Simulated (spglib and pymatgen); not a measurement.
## K2PrCl5 in Pnma

Space group Pnma (No. 62); a = 12.7500 Å, b = 8.7894 Å, c = 8.0183 Å, α = β = γ = 90.00°

```tsv
atom	site	symmetry	x	y	z
K	8d	1	0.1721	0.0049	0.9507
Pr	4c	.m.	0.0064	0.2500	0.4219
Cl	8d	1	0.0796	0.5436	0.3344
Cl	4c	.m.	0.0072	0.2500	0.0715
Cl	4c	.m.	0.2927	0.2500	0.1672
Cl	4c	.m.	0.1813	0.2500	0.6316
```

Problem. Decompose the zone-centre vibrations into irreducible representations and say which are IR or Raman active.

Solution. Point group mmm, 32 atoms in the primitive cell, 96 modes. Γ = 14Ag + 10B1g + 14B2g + 10B3g + 10Au + 14B1u + 10B2u + 14B3u. Acoustic: B1u + B2u + B3u. IR active: 13B1u + 9B2u + 13B3u. Raman active: 14Ag + 10B1g + 14B2g + 10B3g. Silent: 10Au. (Labels as in phonopy's character tables, standard setting.)

Coordinates from mp-569967 of the Materials Project (computed, not measured). Worked out with spglib and pymatgen to 0.01 Å.
